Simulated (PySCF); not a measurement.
**Computed properties of Mg(Br)(SH) (BrHMgS), SMILES [Mg]([SH])[Br]**

Mg(Br)(SH) (BrHMgS), SMILES [SH][Mg][Br]. The structure is a stationary point at B3LYP-D3(BJ)/def2-TZVP. Other conformers were not sampled. All values are computed for the isolated molecule unless a solvent is named; none is compared with measurement here.

**Structure.** The optimised structure has Cs symmetry. All 6 harmonic modes at B3LYP-D3(BJ)/def2-TZVP (PySCF) are real, so it is a minimum. With heavy atoms numbered as in [Mg:1]([Br:2])[SH:3], the shortest bond between them is Mg1–S3 at 2.285 Å and the longest Mg1–Br2 at 2.335 Å.

**Vibrations.** The strongest infrared lines (harmonic, unscaled, degenerate partners summed) lie at 557 cm⁻¹ (63 km/mol, H 53 %, Mg 29 %, S 17 %), 527 cm⁻¹ (57 km/mol, Mg 52 %, H 40 %), 90 cm⁻¹ (35 km/mol, Mg 77 %, S 13 %). The softest mode is at 90 cm⁻¹ and the zero-point energy is 6.0 kcal/mol.

**Electronic structure.** CAM-B3LYP/def2-TZVPD (PySCF) places the frontier levels at -8.78 and -1.00 eV, a gap of 7.78 eV, and gives a dipole moment of 0.84 D and a mean polarisability of 69.2 bohr³.

**Excitations.** TDDFT-PBE0/def2-SVPD (PySCF) has S1 at 4.48 eV (276 nm, f = 0.033, weak); the most intense of the 10 singlets computed lies at 6.35 eV (f = 0.30). T1 (TDA) is at 4.19 eV. No vertical singlet excitation falls in the visible range (under 3.1 eV).

**NMR.** GIAO shifts at PBE0/pcSseg-2 (PySCF) (non-relativistic, atoms alike by connectivity averaged): ¹H at -0.8 ppm against TMS. Without spin–orbit terms, shifts of atoms bonded to Cl or Br come out too high.
